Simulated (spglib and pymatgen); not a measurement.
**ErAsSe in Pnma**

Space group Pnma (No. 62); a = 17.4662 Å, b = 3.8864 Å, c = 3.9000 Å, α = β = γ = 90.00°

| atom | site | symmetry | x | y | z |
|---|---|---|---|---|---|
| Er | 4c | .m. | 0.1390 | 0.2500 | 0.7593 |
| As | 4c | .m. | 0.0008 | 0.2500 | 0.2765 |
| Se | 4c | .m. | 0.1878 | 0.7500 | 0.2579 |

Question: Do the factor-group analysis of the Γ-point phonons.

Answer: Point group mmm, 12 atoms in the primitive cell, 36 modes. Γ = 6Ag + 3B1g + 6B2g + 3B3g + 3Au + 6B1u + 3B2u + 6B3u. Acoustic: B1u + B2u + B3u. IR active: 5B1u + 2B2u + 5B3u. Raman active: 6Ag + 3B1g + 6B2g + 3B3g. Silent: 3Au. (Labels as in phonopy's character tables, standard setting.)

The structure is the DFT-relaxed one (GGA, GGA+U or r2SCAN) of Materials Project entry mp-1102033. By spglib and pymatgen, symprec 0.01 Å.
